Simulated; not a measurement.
Trial structure: [Si(Me)Cl3]+ (intended: bonds 3 Cl–Si, 3 C–H, 1 C–Si), reference geometry (rough parent molecule geometry).

```xyz
8

C     -1.0417    -0.2030     0.0362
Si     0.8219     0.1602    -0.0286
Cl     1.7054    -1.0014    -1.4292
Cl     1.1327     2.1033    -0.4967
Cl     1.6651    -0.2243     1.7694
H     -1.2316    -1.2430     0.2865
H     -1.5367     0.4111     0.7833
H     -1.5152    -0.0029    -0.9209
```
Charge +1, spin multiplicity 2.

Calculation: B3LYP (VWN5)/def2-TZVP, unrestricted.

After 11 energy evaluations the energy has fallen by 10.5 kcal/mol and the intended bonds are there. The end point (C3v): minimum.

Final geometry:
Distances (Å): C1–Si2 2.179, C1–H6 1.087, C1–H7 1.087, C1–H8 1.087, Si2–Cl3 1.996, Si2–Cl4 1.996, Si2–Cl5 1.996; angles (°): Si2–C1–H6 99.9, Si2–C1–H7 99.9, Si2–C1–H8 99.9, H6–C1–H7 117.1, H6–C1–H8 117.1, H7–C1–H8 117.1, C1–Si2–Cl3 101.1, C1–Si2–Cl4 101.1, C1–Si2–Cl5 101.1, Cl3–Si2–Cl4 116.4, Cl3–Si2–Cl5 116.4, Cl4–Si2–Cl5 116.4.

At the end point <S²> = 0.75. Bonds are judged by distance (1.2 times the sum of covalent radii, 1.32 for bridging hydrogen, 1.5 where pieces are held stiffly; atoms across a flat four-ring of two O, N, S or halogen bridges, and doubly bridged s-block atoms, are not joined).
